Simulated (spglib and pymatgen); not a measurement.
The cell below is in an arbitrary setting: basis, origin, orientation and order of atoms are not standard.

```
CELL_PARAMETERS angstrom
      5.49582    -2.08128    -7.04938
     -3.29783     2.08128     0.00000
      3.29783     2.08128     0.00000
ATOMIC_POSITIONS crystal
  C  0.12669 0.97274 0.84879
  C  0.62669 0.19170 0.56775
  C  0.00645 0.01108 0.12813
  C  0.50645 0.79212 0.40917
  Ca 0.31657 0.91643 0.16298
  Ca 0.81657 0.06739 0.81394
```

Task: Determine the space group and list the independent atoms.

Result: Monoclinic, point group 2/m, Pearson symbol mS12; the primitive cell holds 6 atoms. Sites, in one of the equivalent choices of origin:

Space group C2/c (No. 15); a = 6.5957 Å, b = 4.1626 Å, c = 7.3841 Å, α = 90.00°, β = 107.32°, γ = 90.00°

```csv
atom,site,symmetry,x,y,z
Ca,4e,2,0.0000,0.1745,0.2500
C,8f,1,0.2802,0.1405,0.0601
```

Coordinates from mp-1575 of the Materials Project (computed, not measured). (spglib and pymatgen; tolerance 0.01 Å.)
